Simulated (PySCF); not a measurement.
Input file for PySCF: U-B3LYP/6-31G* on NaH, a point of a bond scan (R = 2.823 Å).

```python
from pyscf import gto, scf, dft, mp
from pyscf.data.elements import chemcore

mol = gto.M(
    atom='''
    Na   -0.00000000   -0.00000000   -0.15682912
    H     0.00000000    0.00000000    2.66609501
    ''',
    basis='6-31g*',
    cart=True,
    charge=0, spin=0, verbose=3, max_memory=1800)
mf = dft.UKS(mol, xc='b3lyp')
mf.conv_tol = 1e-8
mf.max_cycle = 100
mf.init_guess_breaksym = True
mf.kernel()
if not mf.converged:
    mf = mf.newton().run(mf.mo_coeff, mf.mo_occ)
for _ in range(4):
    mo, _, stable, _ = mf.stability(return_status=True)
    if stable:
        break
    mf.kernel(mf.make_rdm1(mo, mf.mo_occ))
```

Program output:

```
converged SCF energy = -162.818743376197  <S^2> = 5.6117138e-09  2S+1 = 1
<class 'pyscf.dft.uks.UKS'> wavefunction has an internal instability
converged SCF energy = -162.818835419821  <S^2> = 0.086714078  2S+1 = 1.1605414
<class 'pyscf.dft.uks.UKS'> wavefunction is stable in the internal stability analysis
```

The run converged.

Cost: very roughly 2.3 core-seconds.
